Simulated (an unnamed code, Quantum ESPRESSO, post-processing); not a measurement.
# Screening and band shifts of 1T-PbSe2, 1 layer, part 5 of 5

Wanted: polarisability and gap of 1T-PbSe2, 1 layer against a perpendicular field.

Quantum ESPRESSO 7.5; plane-wave DFT, PBE, GBRV ultrasoft pseudopotentials; geometry and cross-check by the unnamed code with PAW datasets.

So far. Step 13 (Band structure: field 0.3 V/Å): Upper empty bands that drop with the field can be states of the vacuum, held by the sawtooth; they depend on the cell's width. Step 13 (Band structure: field 0.3 V/Å): Along this path the valence top lies between Γ and M and the conduction bottom at M.

## (14) Valence density

The density shows how far the electrons spill into the vacuum.

Contents of f0.rho.in:

```
&inputpp
  prefix = 'f0'
  outdir = './out'
  filplot = 'f0.rho.dat'
  plot_num = 0
/
```

On the command line:

```console
OMP_NUM_THREADS=1 mpirun -n 4 pp.x -in f0.rho.in > f0.rho.out
```

Numbers of over 12 decimals in the logs are rounded to 6 here.

The log of the run:

```text
[banner, memory and clock lines left out]
Program POST-PROC v.7.5 starts

          URL

     ./out/f0.save/

     IMPORTANT: XC functional enforced from input :
     Exchange-correlation= PBE
                           (   1   4   3   4   0   0   0)
     Any further DFT definition will be discarded
     Please, verify this is what you really want

     Check: negative core charge=   -0.000003

     negative rho (up, down):  1.823E-02 0.000E+00

     Adding external electric field

     Computed dipole along edir(3) :
        Dipole               -0.0000 Ry au,         -0.0000 Debye
        Dipole field         -0.0000 Ry au,

        Potential amp.        0.0000 Ry
        Total length         36.0242 bohr

     Calling punch_plot, plot_num =   0
     Writing data to file  f0.rho.dat
     Message from routine chdens:
     namelist plot not found or invalid, exiting
```

This step gave:

```
electrons by integration : 26.00 e
```

Mean over planes. The valence density, planar mean by z:

```csv
z (Å),"valence density, planar mean (e/Å³)"
4.5,3.0e-5
5.0,1.3e-4
5.5,5.4e-4
6.0,0.00237
6.5,0.0103
7.0,0.0451
7.5,0.155
8.0,0.230
8.5,0.261
9.0,0.297
9.5,0.612
10.0,0.724
10.5,0.468
11.0,0.288
11.5,0.268
12.0,0.219
12.5,0.115
13.0,0.0298
13.5,0.00683
14.0,0.00155
14.5,3.6e-4
15.0,8.1e-5
15.5,1.9e-5
```

Valence density in the ca plane at fractional y = 0.333, with atoms of Se within 0.2 Å of it. It is the smooth field of the valence electrons, not physical close to the nuclei.

Ten steps, logarithmic in the rise over the least value, from '0' (0.0 e/Å³) to '9' (1.3 e/Å³), each cell a mean:
```
00000000000000013467776655444443210000000000
00000000000000124688888654333322110000000000
00000000000000125788978753222221100000000000
00000000000000125788978753222221100000000000
00000000000000124688888654333322100000000000
00000000000000013567877654444443210000000000
00000000000000012345565566666654321000000000
00000000000000001123445667667765321000000000
00000000000000001123345677767765321000000000
00000000000000001245555666666654321000000000
```
Columns run along c (16.0 Å, from fractional 0.05 to 0.86 of the cell), rows up along a (4.0 Å). Atoms in or near the plane, at fractional coordinates: Se at (0.42, 0.67).

The density integrates to 26.000 electrons, as the 26 of the input ask.

## (15) Density by pp.x

Contents of f2.rho.in:

```
&inputpp
  prefix = 'f2'
  outdir = './out'
  filplot = 'f2.rho.dat'
  plot_num = 0
/
```

On the command line:

```console
OMP_NUM_THREADS=1 mpirun -n 4 pp.x -in f2.rho.in > f2.rho.out
```

## (16) Charge moved by a field of 0.2 V/Å

Numbers from this step:

- largest charge moved across a plane: 0.001119 e/Å²
- dipole step: -1.098 eV

The planar mean by z:

```csv
z (Å),planar mean (e/Å³)
2,2.3e-8
3,2.2e-7
4,2.2e-6
5,2.0e-5
6,1.4e-4
7,6.3e-4
8,2.5e-4
9,-1.0e-5
10,4.5e-5
11,-7.8e-5
12,-3.3e-4
13,-5.4e-4
14,-1.0e-4
15,-1.2e-5
16,-1.1e-6
17,-1.0e-7
18,-7.4e-9
```

The running integral, electrons below z by z:

```csv
z (Å),"running integral, electrons below z (e/Å²)"
3,1.1e-7
4,1.1e-6
5,1.0e-5
6,8.2e-5
7,4.7e-4
8,9.9e-4
9,0.00112
10,0.00104
11,0.00111
12,9.1e-4
13,3.0e-4
14,4.3e-5
15,4.5e-6
16,4.0e-7
17,3.3e-8
```

## (17) Polarisability from the dipole between 0 and 0.1 V/A

This step gave:

```
change of slope in the vacuum : 0.09999 eV/Å
polarisability a cell         : 6.053 Å³
sheet polarisability 4πα/A    : 5.492 Å
```

Change of the potential energy, second field less first against z:

z (Å), change of the potential energy, second field less first (eV) and a bar from the least value:
```
        0     -0.358 ######
        1     -0.617 
        2     -0.517 ##
        3     -0.417 #####
        4     -0.318 #######
        5     -0.218 ##########
        6     -0.121 ############
        7     -0.039 ##############
        8     -0.006 ###############
        9     -0.002 ###############
       10      0.000 ###############
       11      0.002 ###############
       12      0.008 ###############
       13      0.049 ################
       14      0.135 ##################
       15      0.233 ####################
       16      0.333 #######################
       17      0.433 #########################
       18      0.533 ############################
       19      0.633 ##############################
```

## (18) Dipole against field

Dipole along the normal, dipole moment against applied field:

```csv
applied field (V/Å),"dipole along the normal, dipole moment (e·Å)"
0.000,0
0.100,0.0420
0.200,0.0840
0.300,0.126
```

## (19) The same in the unnamed code: field 0.1 V/Å

As a check, the same structure is run in the unnamed code.

Level of this step: plane-wave DFT, PBE, unnamed-code PAW (unnamed code).

Contents of input.yaml:

```yaml
crystal:
  lattice:
    - [3.9991959107, 0.0, 0.0]
    - [-1.9995979553, 3.4634052534, 0.0]
    - [0.0, 0.0, 19.8575020502]
  atoms:
    - { symbol: Se, position: [0.6666666667, 0.3333333333, 0.4155871103] }
    - { symbol: Pb, position: [0.0, 0.0, 0.4999999924] }
    - { symbol: Se, position: [0.3333333333, 0.6666666667, 0.5844128973] }
kpoints:
  mp_grid: { grid: [12, 12, 1] }
hamiltonian:
  xc: pbe
scf:
  occupations: { method: fermi_dirac, width: 0.054 }
  convergence: { dr2_threshold: 1.0e-09 }
efield:
  axis: 3
  dipole_correction: true
  ramp_position: 0.97
  ramp_width: 0.04
  amplitude: 0.1
output:
  write_potential: true
  write_density: true
  volumetric_format: npy
```

On the command line:

```console
dft run input.yaml --threads 4 --pin off --max-ram 8192MiB --backend cpu --events-out ev --progress --plain --runs-dir out
```

The log of the run:

```text
[...]
Crystal: 3 atoms, lattice volume = 275.043 Å³
Basis set: ecut = 420 eV, 5407 PW (Γ)
Bands: 28, of which v1, the nominal top of the filled ones, is band 23 counted from 1 (22 counted from 0)
Symmetry: 6 space group operations
k-points: 19 of 144 (time reversal used)
[...]
SCF iter   9: F=-22844.605012 eV  HF=-22844.605012 eV  |F-HF|=9.46e-11  |Δ(HF+E_count)|=   2.76e-8  Δρ=1.77e-7  dr2=7.65e-11  ethr=2.17e-12  p=0.042 e·Å  D=2.76e-2 V/Å  ΔV_dip=-0.55 eV  dr2_dipole=9.04e-13  V_vac-E_F(+/−)=6.51/5.23 eV  ⟨swp⟩=5.2  Hψ=1740  notcnv=0
SCF 1 converged in 9 iterations: F = -22844.605012 eV  dr2 = 7.65e-11
[...]
WARN: The output density's exchange-correlation potential varies sharply where the density is thin. Do not read a vacuum level from v_tot or v_xc, or from such a field of the output density. On a cell that repeats whose density bears no net charge and no dipole along the vacuum's axis use v_es (v_loc + v_h of the components); under efield.dipole_correction with no amplitude use v_es + v_field, which holds any externa [...]
SCF converged after 9 iterations
Free energy (F): -22844.605012 eV
[...]
Internal energy: -22844.596828 eV  (E = F + TS)
E sigma→0 (E₀):  -22844.600920 eV
Entropy (-TS):   -0.008183 eV (-2.728 meV/atom)
Fermi energy:    -1.783615 eV
Dipole field:    D = 0.027639 V/Å  (p = 0.042012 e·Å, saw-weighted, corrected)
Work function:   not extracted (applied field tilts the vacuum); planar V_es + V_field profile in the machine report
[...]
--- Band table (eV; the first three rows and the last of 19) ---
  k-point 0: bands = [... 19 lower, -2.3707, -2.3707, -1.8998, -1.8998, -1.2632, 1.0914, 2.7177, 2.7177, ... 1 higher]
  k-point 1: bands = [... 19 lower, -2.8813, -2.5217, -2.2392, -1.8855, -0.9299, 1.4797, 2.5047, 2.8435, ... 1 higher]
  k-point 2: bands = [... 19 lower, -3.0275, -2.8485, -2.7132, -1.9062, -0.6960, 1.8300, 2.7519, 3.1320, ... 1 higher]
  k-point 18: bands = [... 19 lower, -4.9936, -4.6849, -2.6158, -2.6076, -1.0199, 3.0248, 3.0260, 4.3335, ... 1 higher]
```

It took 4.5 s on 4 threads; peak memory 0.56 GiB.

Numbers from this step:

- free energy: -22844.6050 eV
- energy at zero smearing: -22844.6009 eV
- smearing term TS: 0.008183 eV
- Fermi energy: -1.784 eV
- gap by band count: 0.1272 eV
- dipole along the normal: 0.04201 e·Å

At 0.1 V/Å the unnamed code's dipole is 0.0420 e Å against 0.0420 from pw.x.

## (20) Cross-check with the unnamed code: field -0.1 V/Å

input.yaml is the input of step 19 with these lines changed:

```diff
@@ -21,3 +21,3 @@
   ramp_width: 0.04
-  amplitude: 0.1
+  amplitude: -0.1
 output:
```

The log of the run:

```text
[...]
Crystal: 3 atoms, lattice volume = 275.043 Å³
Basis set: ecut = 420 eV, 5407 PW (Γ)
Bands: 28, of which v1, the nominal top of the filled ones, is band 23 counted from 1 (22 counted from 0)
Symmetry: 6 space group operations
k-points: 19 of 144 (time reversal used)
[...]
k-point 0: bands = [... 19 lower, -2.3995, -2.3995, -1.9285, -1.9285, -1.2919, 1.0626, 2.6890, 2.6890, ... 1 higher]
  k-point 1: bands = [... 19 lower, -2.9100, -2.5505, -2.2679, -1.9143, -0.9587, 1.4509, 2.4760, 2.8147, ... 1 higher]
  k-point 2: bands = [... 19 lower, -3.0562, -2.8772, -2.7420, -1.9349, -0.7248, 1.8012, 2.7232, 3.1032, ... 1 higher]
  k-point 18: bands = [... 19 lower, -5.0224, -4.7136, -2.6445, -2.6363, -1.0487, 2.9961, 2.9973, 4.3048, ... 1 higher]
[key lines of the parts left out:]
SCF converged after 9 iterations
Free energy (F): -22844.605009 eV
Fermi energy:    -1.812357 eV
Dipole field:    D = -0.027629 V/Å  (p = -0.041996 e·Å, saw-weighted, corrected)
```

Wall time 4.4 s (4 threads); peak memory 0.56 GiB.

This step gave:

* Fermi energy: -1.812 eV
* dipole along the normal: -0.04200 e·Å

## (21) Dipole against field, the unnamed code

Table of dipole along the normal, dipole moment by applied field:

```csv
applied field (V/Å),"dipole along the normal, dipole moment (e·Å)"
-0.1000,-0.0420
0.0000,1.5e-5
0.1000,0.0420
```

## (22) SCF with pw.x, with K_POINTS = [6, 6, 1], smearing = gaussian and degauss = 0.05

How much does a setting matter? One run is repeated with a change.

Level of this step: plane-wave DFT, PBE, GBRV ultrasoft pseudopotentials (Quantum ESPRESSO 7.5).

Contents of f1.w0.in:

```
&control
  prefix = 'f1.w0'
  outdir = './out'
  pseudo_dir = './pseudo'
  calculation = 'scf'
  tprnfor = .true.
  tefield = .true.
  dipfield = .true.
/
&system
  ibrav = 0
  nat = 3
  ntyp = 2
  ecutwfc = 40
  ecutrho = 200
  occupations = 'smearing'
  smearing = 'gaussian'
  degauss = 0.05
  edir = 3
  emaxpos = 0.97
  eopreg = 0.04
  eamp = 0.00194469
/
&electrons
  conv_thr = 1e-09
  mixing_beta = 0.4
  electron_maxstep = 120
  mixing_mode = 'plain'
/
ATOMIC_SPECIES
  Se  78.9710  se_pbe_v1.uspp.F.UPF
  Pb  207.2000  pb_pbe_v1.uspp.F.UPF
CELL_PARAMETERS angstrom
  3.99919591067177 0.00000000000000 -0.00000000000000
  -1.99959795533588 3.46340525335259 0.00000000000000
  -0.00000000000000 0.00000000000000 19.85750205020000
ATOMIC_POSITIONS crystal
  Se  0.666666666667 0.333333333333 0.415587110334
  Pb  -0.000000000000 -0.000000000000 0.499999992388
  Se  0.333333333333 0.666666666667 0.584412897278
K_POINTS automatic
  6 6 1 0 0 0
```

On the command line:

```console
OMP_NUM_THREADS=1 mpirun -n 4 pw.x -nk 2 -in f1.w0.in > f1.w0.out
```

The log of the run:

```text
[banner, memory and clock lines left out]
Program PWSCF v.7.5 starts
[citation notice left out]

[...]
bravais-lattice index     =            0
     lattice parameter (alat)  =       7.5574  a.u.
     unit-cell volume          =    1856.0822 (a.u.)^3
     number of atoms/cell      =            3
     number of atomic types    =            2
     number of electrons       =        26.00
     number of Kohn-Sham states=           17
     kinetic-energy cutoff     =      40.0000  Ry
     charge density cutoff     =     200.0000  Ry
     scf convergence threshold =      1.0E-09
     mixing beta               =       0.4000
     number of iterations used =            8  plain     mixing
     Exchange-correlation= SLA  PW   PBE  PBE
                           (   1   4   3   4   0   0   0)

[...]
PseudoPot. # 1 for Se read from file:
     ./pseudo/se_pbe_v1.uspp.F.UPF
     Pseudo is Ultrasoft + core correction, Zval =  6.0
     Generated by new atomic code, or converted to UPF format
     Using radial grid of  877 points,  6 beta functions with:
                l(1) =   0
                l(2) =   0
                l(3) =   1
                l(4) =   1
                l(5) =   2
                l(6) =   2
     Q(r) pseudized with  8 coefficients,  rinner =    1.300   1.300   1.300
                                                       1.300   1.300

     PseudoPot. # 2 for Pb read from file:
     ./pseudo/pb_pbe_v1.uspp.F.UPF
     Pseudo is Ultrasoft + core correction, Zval = 14.0
     Generated by new atomic code, or converted to UPF format
     Using radial grid of  899 points,  6 beta functions with:
                l(1) =   0
                l(2) =   0
                l(3) =   1
                l(4) =   1
                l(5) =   2
                l(6) =   2
     Q(r) pseudized with  6 coefficients,  rinner =    1.000   1.000   1.000
                                                       1.000   1.000

     atomic species   valence    mass     pseudopotential
     Se                6.00    78.97100     Se( 1.00)
     Pb               14.00   207.20000     Pb( 1.00)

     No symmetry found

[...]
number of k points=    20  Gaussian smearing, width (Ry)=  0.0500
[...]
Dense  grid:    88405 G-vectors     FFT dimensions: (  36,  36, 180)

     Smooth grid:    63631 G-vectors     FFT dimensions: (  32,  32, 160)

     Check: negative core charge=   -0.000003

     Initial potential from superposition of free atoms

     starting charge      25.9975, renormalised to      26.0000

     negative rho (up, down):  1.714E-02 0.000E+00

     Adding external electric field

     Computed dipole along edir(3) :
        Dipole                0.0000 Ry au,          0.0000 Debye
        Dipole field          0.0000 Ry au,

        E field amplitude [Ha a.u.]:  1.9447E-03
        Potential amp.        0.1401 Ry
        Total length         36.0242 bohr

     Starting wfcs are   17 randomized atomic wfcs

     Self-consistent Calculation

     iteration #  1     ecut=    40.00 Ry     beta= 0.40
     Davidson diagonalization with overlap
     ethr =  1.00E-02,  avg # of iterations =  2.8

     Threshold (ethr) on eigenvalues was too large:
     Diagonalizing with lowered threshold

     Davidson diagonalization with overlap
     ethr =  3.55E-04,  avg # of iterations =  2.0

     negative rho (up, down):  1.708E-02 0.000E+00

     Adding external electric field

     Computed dipole along edir(3) :
        Dipole                0.3743 Ry au,          0.9515 Debye
        Dipole field          0.0025 Ry au,

        E field amplitude [Ha a.u.]:  1.9447E-03
        Potential amp.       -0.0425 Ry
        Total length         36.0242 bohr

     total energy              =    -251.34998023 Ry
     estimated scf accuracy    <       0.08695137 Ry

     iteration #  2     ecut=    40.00 Ry     beta= 0.40
[...]
negative rho (up, down):  1.724E-02 0.000E+00

[...]
Dipole               -0.0233 Ry au,         -0.0591 Debye
[...]
E field amplitude [Ha a.u.]:  1.9447E-03
[...]
total energy              =    -251.31737481 Ry
     estimated scf accuracy    <       0.61632828 Ry

     iteration #  3     ecut=    40.00 Ry     beta= 0.40
[...]
negative rho (up, down):  1.756E-02 0.000E+00

[...]
Dipole                0.0802 Ry au,          0.2040 Debye
[...]
E field amplitude [Ha a.u.]:  1.9447E-03
[...]
total energy              =    -251.37129493 Ry
     estimated scf accuracy    <       0.07446750 Ry

     iteration #  4     ecut=    40.00 Ry     beta= 0.40
[...]
negative rho (up, down):  1.781E-02 0.000E+00

[...]
Dipole                0.0784 Ry au,          0.1993 Debye
[...]
E field amplitude [Ha a.u.]:  1.9447E-03
[...]
total energy              =    -251.37658196 Ry
     estimated scf accuracy    <       0.00206533 Ry

     iteration #  5     ecut=    40.00 Ry     beta= 0.40
[...]
negative rho (up, down):  1.803E-02 0.000E+00

[...]
Dipole                0.0802 Ry au,          0.2038 Debye
[...]
E field amplitude [Ha a.u.]:  1.9447E-03
[...]
total energy              =    -251.37675874 Ry
     estimated scf accuracy    <       0.00026516 Ry

     iteration #  6     ecut=    40.00 Ry     beta= 0.40
[...]
negative rho (up, down):  1.810E-02 0.000E+00

[...]
Dipole                0.0798 Ry au,          0.2028 Debye
[...]
E field amplitude [Ha a.u.]:  1.9447E-03
[...]
total energy              =    -251.37681282 Ry
     estimated scf accuracy    <       0.00000635 Ry

     iteration #  7     ecut=    40.00 Ry     beta= 0.40
[...]
negative rho (up, down):  1.816E-02 0.000E+00

[...]
Dipole                0.0795 Ry au,          0.2022 Debye
[...]
E field amplitude [Ha a.u.]:  1.9447E-03
[...]
total energy              =    -251.37682534 Ry
     estimated scf accuracy    <       0.00000096 Ry

     iteration #  8     ecut=    40.00 Ry     beta= 0.40
[...]
negative rho (up, down):  1.818E-02 0.000E+00

[...]
Dipole                0.0796 Ry au,          0.2022 Debye
[...]
E field amplitude [Ha a.u.]:  1.9447E-03
[...]
total energy              =    -251.37682562 Ry
     estimated scf accuracy    <       0.00000013 Ry

     iteration #  9     ecut=    40.00 Ry     beta= 0.40
[...]
negative rho (up, down):  1.818E-02 0.000E+00

[...]
Dipole                0.0796 Ry au,          0.2022 Debye
[...]
E field amplitude [Ha a.u.]:  1.9447E-03
[...]
total energy              =    -251.37682573 Ry
     estimated scf accuracy    <       0.00000001 Ry

     iteration # 10     ecut=    40.00 Ry     beta= 0.40
[...]
negative rho (up, down):  1.818E-02 0.000E+00

[...]
Dipole                0.0796 Ry au,          0.2022 Debye
[...]
E field amplitude [Ha a.u.]:  1.9447E-03
[...]
total energy              =    -251.37682574 Ry
     estimated scf accuracy    <          3.7E-09 Ry

     iteration # 11     ecut=    40.00 Ry     beta= 0.40
[...]
negative rho (up, down):  1.818E-02 0.000E+00

[...]
Dipole                0.0795 Ry au,          0.2021 Debye
[...]
E field amplitude [Ha a.u.]:  1.9447E-03
[...]
End of self-consistent calculation

          k = 0.0000 0.0000 0.0000 (  8001 PWs)   bands (ev):

   -18.5828 -18.5828 -18.5365 -18.5069 -18.5069 -15.4149 -14.2336  -8.7826
    -3.3739  -2.7868  -2.7868  -2.3201  -2.3201  -1.6734   0.7012   2.3442
     2.3442

          k = 0.0000 0.1925 0.0000 (  7977 PWs)   bands (ev):

   -18.6177 -18.5668 -18.5267 -18.5169 -18.5050 -15.1831 -14.0613  -8.9506
    -4.1270  -3.4364  -3.2598  -3.1281  -2.3278  -1.1097   1.4426   2.3601
     2.7560

[...]
the Fermi energy is    -2.0469 ev

!    total energy              =    -251.37682575 Ry
     estimated scf accuracy    <          4.0E-10 Ry
     smearing contrib. (-TS)   =      -0.03269067 Ry
     internal energy E=F+TS    =    -251.34413508 Ry

     The total energy is F=E-TS. E is the sum of the following terms:
     one-electron contribution =    -691.28211017 Ry
     hartree contribution      =     352.76319625 Ry
     xc contribution           =    -122.70455877 Ry
     ewald contribution        =     209.87960407 Ry
     electric field correction =      -0.00026645 Ry

     convergence has been achieved in  11 iterations

     negative rho (up, down):  1.818E-02 0.000E+00

     Forces acting on atoms (cartesian axes, Ry/au):

     atom    1 type  1   force =     0.00000062   -0.00000105   -0.00958305
     atom    2 type  2   force =    -0.00000109    0.00000220    0.00067496
     atom    3 type  1   force =     0.00000047   -0.00000115    0.00890809

     Total force =     0.013101     Total SCF correction =     0.000054

[...]
```

The changed values were drawn from a wide range, not chosen for quality; the comparison shows what they did here together.

Beside the run it was changed from:

```csv
quantity,this run,unchanged run,difference
dipole along the normal (e·Å),0.04208,0.04203,4.2e-5
free energy (eV),-3420.156,-3419.983,-0.17
SCF iterations,11,9,
```

The free energy moves by -58 meV an atom.

This run starts from superposed atoms, the unchanged one from a saved density, so their iteration counts don't compare.

The physical values in this table move by up to 0.099 %.

## (23) By hand

α = Δp/E = (0.04203 − (0.00000)) e Å / 0.1 V/Å = 0.4203 e Å²/V; times e/(4πε₀) = 14.40 V Å this is 6.053 Å³. With A = 13.851 Å², 4πα/A = 5.491 Å.

## (24) What came out

- polarisability along the normal, a cell: 6.05 Å³
- sheet polarisability 4πα/A: 5.49 Å
- dipole without a field: 0 e·Å
- Kohn-Sham ionisation potential, upper face: 6.03 eV
- gap along the path at 0 V/Å: 0.12 eV
- gap along the path at 0.2 V/Å: 0.12 eV
- gap along the path at 0.3 V/Å: 0.12 eV

What this shows: The sheet answers a field with a polarisability of 6.05 Å³ a cell, or 4πα/A = 5.49 Å (PBE, GBRV ultrasoft). In pw.x the dipole follows the field linearly over the range tried. A perfect conductor 5.49 Å thick would screen alike; the outer atoms lie 3.35 Å apart. At 0.1 V/Å the sheet takes 0.549 eV off the potential drop. At 0.2 V/Å the gap along the path is unchanged within 0.01 eV. Quantum ESPRESSO and the unnamed code give 6.053 and 6.048 Å³ for the polarisability (pw.x from 0 and 0.1 V/Å, the unnamed code from ±0.1 V/Å), which agree. The ions stay at their zero-field places, so this is the electrons' response alone. Semilocal gaps are too small, and in strong fields empty levels can belong to the vacuum. Spin-orbit coupling is left out; depending on the atoms that carry the levels of interest, it can split and shift them by tenths of an eV to an eV or more.

[Logs are printed without paths, hosts, clocks, repeated set-up lines and the standing remarks that a program may print on its own settings, such as how far it seeks lower states.]

[Hosts, paths, dates, database ids (printed as entryN), source tags and the programs' standing remarks are cut or masked in the printed files.]

[Maps of the electrostatic potential energy from the unnamed code leave out the sawtooth potential of an applied field or a dipole correction, so their vacuum need not be flat; planar profiles and work functions include it.]
